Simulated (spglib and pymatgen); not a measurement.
**Tb3CuSiSe7: a form to analyse**

A powder of Tb3CuSiSe7 is hexagonal.

Simulated powder pattern, Cu Kα, λ = 1.54184 Å (kinematic, ideal powder, no thermal factors, no anomalous dispersion; the 18 strongest lines at most, above 1 %, up to 2θ = 90°):

```
2θ (°)  I/Imax (%)
------  ----------
17.76           36
22.69           30
24.81           65
29.68           31
30.33           76
31.35           81
33.55           67
34.49           23
34.76          100
35.97           62
36.23           91
39.30           67
40.12           76
46.34           37
47.51           34
49.09           36
65.93           32
70.87           28
```

**Question.** Index the lines and give the lattice centring and cell parameters.

**Answer.** Centring P, a = b = 10.3230 Å, c = 6.0207 Å, α = β = 90.00°, γ = 120.00°. Lines: 17.76° (1 0 -1 1), 22.69° (1 1 -2 1), 24.81° (2 0 -2 1), 29.68° (0002), 30.33° (1 2 -3 1)+(2 1 -3 1), 31.35° (1 0 -1 2), 33.55° (3 0 -3 1), 34.49° (1 1 -2 2), 34.76° (2 2 -4 0), 35.97° (2 0 -2 2), 36.23° (1 3 -4 0)+(3 1 -4 0), 39.30° (3 1 -4 1)+(1 3 -4 1), 40.12° (1 2 -3 2)+(2 1 -3 2), 46.34° (2 2 -4 2), 47.51° (1 3 -4 2)+(3 1 -4 2), 49.09° (1 4 -5 1)+(4 1 -5 1), 65.93° (5 1 -6 2)+(1 5 -6 2), 70.87° (1 6 -7 1)+(6 1 -7 1). The structure behind the pattern has space group P6₃ (No. 173); the lines alone need not fix it.

Structure: Materials Project mp-568779, relaxed with DFT. By spglib and pymatgen, symprec 0.01 Å.
